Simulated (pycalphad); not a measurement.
Computed with pycalphad from the COST 507 light-alloy database (1999), at 1 atm. No gas phase is included, though pure Zn would boil below 1450 K. These are 1990s assessments: newer ones move some temperatures and phases. Diffusion is slow at the low end, where real alloys seldom reach equilibrium.

Molar enthalpy of Cu-25.44Zn (wt.%) in equilibrium (SER reference):

| T (K) | H (kJ/mol) | phases |
|---|---|---|
| 1450 | 37.74 | LIQUID |
| 1400 | 36.17 | LIQUID |
| 1350 | 34.60 | LIQUID |
| 1300 | 33.04 | LIQUID |
| 1250 | 31.50 | LIQUID |
| 1200 | 18.55 | FCC_A1 |
| 1150 | 17.07 | FCC_A1 |
| 1100 | 15.59 | FCC_A1 |
| 1050 | 14.11 | FCC_A1 |
| 1000 | 12.65 | FCC_A1 |
| 950 | 11.19 | FCC_A1 |
| 900 | 9.74 | FCC_A1 |
| 850 | 8.30 | FCC_A1 |
| 800 | 6.87 | FCC_A1 |
| 750 | 5.45 | FCC_A1 |
| 700 | 4.04 | FCC_A1 |
| 650 | 2.66 | FCC_A1 |
| 600 | 1.29 | FCC_A1 |
| 550 | -0.06 | FCC_A1 |
| 500 | -1.39 | FCC_A1 |
| 450 | -2.70 | FCC_A1 |
| 400 | -4.00 | FCC_A1 |
| 350 | -5.27 | FCC_A1 |

Cooling from 1250 K to 1200 K, across the freezing range, releases 12.9 kJ/mol, or 202 J/g. The slope is 31 J/(mol K) in the liquid and 30 J/(mol K) just below the solidus, where it includes any heat of precipitation. Liquidus 1247 K, solidus 1220 K. Changes were sought between steps of 50 K, so a narrower field can be missed.

FCC_A1 is fcc.
